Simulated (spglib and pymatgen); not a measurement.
**K₂(CuTe)₅ in Cmcm**

Space group Cmcm (No. 63); a = 4.108 Å, b = 16.067 Å, c = 18.739 Å, α = β = γ = 90.00°

```
atom  site  symmetry       x       y       z
----  ----  --------  ------  ------  ------
K       8f       m..  0.0000  0.5175  0.1180
Cu      4c       m2m  0.0000  0.3242  0.2500
Cu      8f       m..  0.0000  0.2746  0.0425
Cu      8f       m..  0.0000  0.2012  0.6483
Te      4c       m2m  0.0000  0.0815  0.7500
Te      8f       m..  0.0000  0.1962  0.1667
Te      8f       m..  0.0000  0.1296  0.5223
```

Problem. Do the factor-group analysis of the Γ-point phonons.

Solution. Point group mmm, 24 atoms in the primitive cell, 72 modes. Γ = 12Ag + 7B1g + 5B2g + 12B3g + 5Au + 12B1u + 12B2u + 7B3u. Acoustic: B1u + B2u + B3u. IR active: 11B1u + 11B2u + 6B3u. Raman active: 12Ag + 7B1g + 5B2g + 12B3g. Silent: 5Au. (Labels as in phonopy's character tables, standard setting.)

The structure is the DFT-relaxed one (GGA, GGA+U or r2SCAN) of Materials Project entry mp-28737. Analysis: spglib and pymatgen, 0.01 Å.
